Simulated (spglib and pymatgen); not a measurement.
Ho₃(CuGe)₄ structure problem

Space group Immm (No. 71); a = 4.160 Å, b = 6.594 Å, c = 13.791 Å, α = β = γ = 90.00°

```json
[
 {"atom": "Ho", "site": "4i", "symmetry": "mm2", "x": "0.0000", "y": "0.0000", "z": "0.1308"},
 {"atom": "Ho", "site": "2d", "symmetry": "mmm", "x": "0.0000", "y": "0.5000", "z": "0.0000"},
 {"atom": "Cu", "site": "8l", "symmetry": "m..", "x": "0.0000", "y": "0.1892", "z": "0.3312"},
 {"atom": "Ge", "site": "4j", "symmetry": "mm2", "x": "0.0000", "y": "0.5000", "z": "0.2167"},
 {"atom": "Ge", "site": "4h", "symmetry": "m2m", "x": "0.5000", "y": "0.1912", "z": "0.0000"}
]
```

Question: List the spots of the zero-order Laue zone for the beam along [100].

Answer: one of each Friedel pair, out to 0.53 1/Å (kinematic intensities, thin crystal, no double diffraction; above 0.5 % of the strongest):

| hkl | g (1/Å) | d (Å) | I (%) |
|---|---|---|---|
| 011 | 0.168 | 5.949 | 0.9 |
| 0 1 -1 | 0.168 | 5.949 | 0.9 |
| 013 | 0.265 | 3.771 | 7.4 |
| 0 1 -3 | 0.265 | 3.771 | 7.4 |
| 020 | 0.303 | 3.297 | 37 |
| 022 | 0.336 | 2.974 | 1.0 |
| 0 2 -2 | 0.336 | 2.974 | 1.0 |
| 015 | 0.393 | 2.545 | 65 |
| 0 1 -5 | 0.393 | 2.545 | 65 |
| 024 | 0.420 | 2.383 | 1.0 |
| 0 2 -4 | 0.420 | 2.383 | 1.0 |
| 006 | 0.435 | 2.299 | 100 |
| 033 | 0.504 | 1.983 | 100 |
| 0 3 -3 | 0.504 | 1.983 | 100 |
| 017 | 0.530 | 1.888 | 15 |
| 0 1 -7 | 0.530 | 1.888 | 15 |

Coordinates from mp-3683 of the Materials Project (computed, not measured). By spglib and pymatgen, symprec 0.01 Å.
